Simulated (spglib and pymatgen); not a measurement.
**HfAlMo in Amm2**

Space group Amm2 (No. 38); a = 8.700 Å, b = 5.262 Å, c = 9.164 Å, α = 90.00°, β = 90.00°, γ = 90.00°

| atom | site | symmetry | x | y | z |
|---|---|---|---|---|---|
| Hf | 4c | .m. | 0.1859 | 0.0000 | 0.6654 |
| Hf | 4c | .m. | 0.3150 | 0.0000 | 0.3294 |
| Al | 4c | .m. | 0.2490 | 0.0000 | 0.0039 |
| Al | 4d | m.. | 0.0000 | 0.2448 | 0.4144 |
| Mo | 2a | mm2 | 0.0000 | 0.0000 | 0.1693 |
| Mo | 4e | m.. | 0.5000 | 0.2576 | 0.0870 |
| Mo | 2b | mm2 | 0.5000 | 0.5000 | 0.3307 |

All Mo atoms are moved by 0.15 Å along [010], the rest is kept.

Give the symmetry of the changed crystal and its independent sites.

Monoclinic, point group m (order 2, from 4), Pearson symbol mP12. (No energy is implied.) Sites in one of the equivalent settings:

Space group Pm (No. 6); a = 5.262 Å, b = 8.700 Å, c = 5.284 Å, α = γ = 90.00°, β = 119.87°

```tsv
atom	site	symmetry	x	y	z
Hf	2c	1	0.6654	0.1859	0.3307
Hf	2c	1	0.3294	0.3150	0.6588
Al	2c	1	0.0039	0.2490	0.0078
Al	1a	m	0.6592	0.0000	0.8287
Al	1a	m	0.1695	0.0000	0.8287
Mo	1a	m	0.1408	0.0000	0.3386
Mo	1b	m	0.3161	0.5000	0.1740
Mo	1b	m	0.8009	0.5000	0.1740
Mo	1b	m	0.8022	0.5000	0.6614
```

Structure: Materials Project mp-1224402, relaxed with DFT. By spglib and pymatgen, symprec 0.01 Å.
